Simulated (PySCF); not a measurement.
Gas-phase reaction: 2 Si2H5 + F ⇌ SiHF + 3 SiH3

Method: PySCF energies (xtb for GFN2) plus ideal-gas RRHO corrections (1 bar). † marks an energy on the PBE0/def2-TZVP geometry and frequencies; other levels use their own. Open shells (unrestricted): Si2H5 (multiplicity 2), F (multiplicity 2, electronic degeneracy 6), SiH3 (multiplicity 2); the rest are closed-shell singlets. GFN2 has no spin-polarisation term. Spin-orbit splitting is ignored; it lowers the true energy and changes the entropy of F. Si2H5, SiHF: computed as isolated molecules; such fragments, hydroxides, amides, oligomers or adducts are transient or little studied in the gas. The harmonic model lacks anharmonicity and excited electronic states, which grow with temperature; levels with a mode under 35 cm⁻¹ are left out. Internal rotation in Si2H5 is treated as a harmonic vibration of one conformer, which makes the entropy rough.

| level | ΔE electronic, kJ | ΔH°(298 K), kJ | ΔS°(298 K), J/K | ΔG°(800 K), kJ |
|---|---|---|---|---|
| BLYP/def2-TZVP† | -131 | -145 | 146 | -255 |
| GFN2-xTB | -123 | -130 | 143 | -240 |
| M06-2X/def2-TZVP† | -98 | -112 | 146 | -222 |
| PBE/def2-SVP | -76 | -90 | 144 | -199 |
| PBE0/def2-TZVP | -56 | -70 | 146 | -180 |
| LDA/def2-TZVP† | -100 | -114 | 146 | -224 |
ΔH° is lowest at BLYP/def2-TZVP† and highest at PBE0/def2-TZVP. No reference value is set beside these.
